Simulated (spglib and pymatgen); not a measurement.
**CrPbO4: a form to analyse**

An unreduced description of a crystal follows.

```
CELL_PARAMETERS angstrom
     -1.54299     0.00000    -6.94842
      6.80691     7.43348     0.00000
      6.80691     0.00000     0.00000
ATOMIC_POSITIONS crystal
  Cr 0.37346 0.71814 0.54493
  Cr 0.27496 0.21814 0.30745
  Cr 0.77496 0.38922 0.63637
  Cr 0.87346 0.88922 0.87385
  O  0.96181 0.34180 0.58820
  O  0.94937 0.70914 0.95116
  O  0.69905 0.20914 0.91922
  O  0.46181 0.26556 0.16444
  O  0.82479 0.04578 0.54201
  O  0.04251 0.95482 0.00339
  O  0.68661 0.84180 0.01686
  O  0.60591 0.45482 0.37563
  O  0.19905 0.39822 0.23014
  O  0.32363 0.06158 0.63929
  O  0.18661 0.76556 0.59310
  O  0.32479 0.56158 0.52621
  O  0.54251 0.65254 0.80567
  O  0.44937 0.89822 0.26208
  O  0.10591 0.15254 0.17791
  O  0.82363 0.54578 0.65509
  Pb 0.29441 0.19572 0.84775
  Pb 0.35401 0.69572 0.04947
  Pb 0.85401 0.91164 0.33355
  Pb 0.79441 0.41164 0.13183
```

Task: Reduce this cell to its standard setting and name the space group.

Result: Monoclinic, point group 2/m, Pearson symbol mP24; the primitive cell holds 24 atoms. Sites, in one of the equivalent choices of origin:

Space group P2₁/c (No. 14); a = 6.8069 Å, b = 7.4335 Å, c = 8.7172 Å, α = γ = 90.00°, β = 127.15°

```csv
atom,site,symmetry,x,y,z
Cr,4e,1,0.3195,0.3355,0.2007
Pb,4e,1,0.1789,0.8580,0.2798
O,4e,1,0.6019,0.2881,0.3876
O,4e,1,0.3456,0.4011,0.0317
O,4e,1,0.1929,0.4921,0.2494
O,4e,1,0.1408,0.1555,0.1248
```

Structure: Materials Project mp-19146, relaxed with DFT. By spglib and pymatgen, symprec 0.01 Å.
